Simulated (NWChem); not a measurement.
Molecule: C₃H₅FO; SMILES O(C(=C)F)C

```xyz
10

C      0.6070    -1.7087     0.1611
C      0.0305    -0.5495    -0.1462
F     -1.2830    -0.4567    -0.3610
O      0.6692     0.6031    -0.3171
C      0.0349     1.7804     0.1456
H      1.6769    -1.7379     0.3577
H      0.0133    -2.6207     0.1843
H      0.7186     2.6075    -0.0797
H     -0.9244     1.9510    -0.3650
H     -0.1352     1.7383     1.2348
```
Atoms are numbered in this order, from 1.

Computed with NWChem. Coordinates come from a PBE0/def2-SVP optimisation. Level: PBE0/def2-SVP with SMD (1 M gas to 1 M solution), gas-phase geometry.

For solvent water:

```yaml
solvation free energy (kcal/mol): 0.7
cavity-dispersion-structure term (kcal/mol): 5.0
dipole in solution (D): 1.82
```

Problem. What are these values for solvent toluene?

Solution. The solvation free energy (kcal/mol) is -1.6 and the cavity-dispersion-structure term (kcal/mol) is 0.3. The dipole in solution (D) is 1.67.
